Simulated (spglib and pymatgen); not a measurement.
# Ca₃TlN: a form to analyse

This cell was written in a non-standard basis with a shifted origin.

```
CELL_PARAMETERS angstrom
      4.39525    -1.96792    -1.16165
     -6.53235    -4.24323     3.59784
     -2.28069    -3.93576    -1.96179
ATOMIC_POSITIONS crystal
  Ca 0.53397 0.36282 0.36345
  Ca 0.03397 0.36282 0.86345
  Ca 0.03397 0.86282 0.36345
  N  0.53397 0.36282 0.86345
  Tl 0.53397 0.86282 0.86345
```

Q: What is the symmetry of this crystal? Give space group, standard cell and sites.

A: Cubic, point group m-3m, Pearson symbol cP5, anti-perovskite structure; the primitive cell holds 5 atoms. Sites, in one of the equivalent choices of origin:

Space group Pm-3m (No. 221); a = b = c = 4.954 Å, α = β = γ = 90.00°

```tsv
atom	site	symmetry	x	y	z
Ca	3c	4/mm.m	0.0000	0.5000	0.5000
Tl	1a	m-3m	0.0000	0.0000	0.0000
N	1b	m-3m	0.5000	0.5000	0.5000
```

The structure is the DFT-relaxed one (GGA, GGA+U or r2SCAN) of Materials Project entry mp-10554. Analysis: spglib and pymatgen, 0.01 Å.
